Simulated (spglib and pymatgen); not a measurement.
An unreduced description of a crystal follows.

```
K3VO4
1.0
    0.00000    -8.27666    -8.27666
    8.27666     0.00000     0.00000
    8.27666    -8.27666     0.00000
K O V
12 16 4
Direct
  0.65151   0.29952   0.14023
  0.58305   0.29952   0.70869
  0.37917   0.11942   0.61645
  0.85539   0.07186   0.64023
  0.83157   0.54804   0.21165
  0.33157   0.54804   0.64023
  0.08305   0.29952   0.64023
  0.40299   0.54804   0.14023
  0.90299   0.69088   0.56881
  0.35539   0.07186   0.16401
  0.15151   0.43644   0.07177
  0.87917   0.07186   0.14023
  0.33212   0.01269   0.46575
  0.62174   0.66373   0.35061
  0.90244   0.57409   0.39543
  0.61282   0.57409   0.85953
  0.65764   0.66373   0.09541
  0.15764   0.08449   0.10433
  0.22250   0.72853   0.14023
  0.12174   0.01269   0.92093
  0.57692   0.01269   0.67613
  0.83212   0.08449   0.38503
  0.07692   0.57409   0.68505
  0.72250   0.14941   0.92979
  0.40244   0.66373   0.31471
  0.01206   0.72853   0.85067
  0.11282   0.08449   0.42985
  0.51206   0.72853   0.64023
  0.60343   0.79220   0.16793
  0.10343   0.84760   0.14023
  0.63113   0.84760   0.64023
  0.13113   0.84760   0.61253
```

What is the symmetry of this crystal? Give space group, standard cell and sites.

Cubic, point group 23, Pearson symbol cP32; the primitive cell holds 32 atoms. Sites, in one of the equivalent choices of origin:

Space group P2₁3 (No. 198); a = b = c = 8.277 Å, α = β = γ = 90.00°

```tsv
atom	site	symmetry	x	y	z
K	4a	.3.	0.9643	0.9643	0.9643
K	4a	.3.	0.4881	0.4881	0.4881
K	4a	.3.	0.7158	0.7158	0.7158
V	4a	.3.	0.2639	0.2639	0.2639
O	12b	1	0.2096	0.4648	0.2455
O	4a	.3.	0.1448	0.1448	0.1448
```

Structure: Materials Project mp-560869, relaxed with DFT. Worked out with spglib and pymatgen to 0.01 Å.
